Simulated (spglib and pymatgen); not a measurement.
# Ca3Ge2Au9 structure problem

Space group Pnnm (No. 58); a = 9.4031 Å, b = 13.6095 Å, c = 4.4790 Å, α = 90.00°, β = 90.00°, γ = 90.00°

```csv
atom,site,symmetry,x,y,z
Ca,4g,..m,0.0070,0.8133,0.0000
Ca,2c,..2/m,0.0000,0.5000,0.0000
Ge,4g,..m,0.3396,0.1836,0.0000
Au,4g,..m,0.2089,0.0018,0.0000
Au,4g,..m,0.2768,0.3659,0.0000
Au,4g,..m,0.2368,0.1335,0.5000
Au,4g,..m,0.6003,0.1586,0.0000
Au,2b,..2/m,0.0000,0.0000,0.5000
```

Primitive lattice vectors (Å):
```
 9.4031   0.0000   0.0000
 0.0000  13.6095   0.0000
 0.0000   0.0000   4.4790
```

### Question
Give the reciprocal lattice vectors (with 2π) and the volume of the Brillouin zone.

### Answer
rows in 1/Å:
```
0.6682  0.0000  0.0000
0.0000  0.4617  0.0000
0.0000  0.0000  1.4028
```

Zone volume 0.4328 Å⁻³.

### Question
How many irreducible k-points remain of a Γ-centred 4×4×8 mesh, with time reversal?

### Answer
45 of 128.

The structure is the DFT-relaxed one (GGA, GGA+U or r2SCAN) of Materials Project entry mp-1214045. (spglib and pymatgen; tolerance 0.01 Å.)
